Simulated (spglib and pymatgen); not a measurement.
NdGa2 in P6/mmm

Space group P6/mmm (No. 191); a = 4.238 Å, b = 4.238 Å, c = 4.333 Å, α = 90.00°, β = 90.00°, γ = 120.00°

```json
[
 {"atom": "Nd", "site": "1a", "symmetry": "6/mmm", "x": "0.0000", "y": "0.0000", "z": "0.0000"},
 {"atom": "Ga", "site": "2d", "symmetry": "-6m2", "x": "0.3333", "y": "0.6667", "z": "0.5000"}
]
```

Task: Generate every atomic position in the conventional cell.

Result: 3 atoms, in fractional coordinates:

| atom | x | y | z |
|---|---|---|---|
| Nd | 0.0000 | 0.0000 | 0.0000 |
| Ga | 0.3333 | 0.6667 | 0.5000 |
| Ga | 0.6667 | 0.3333 | 0.5000 |

Structure: Materials Project mp-2524, relaxed with DFT. Analysis: spglib and pymatgen, 0.01 Å.
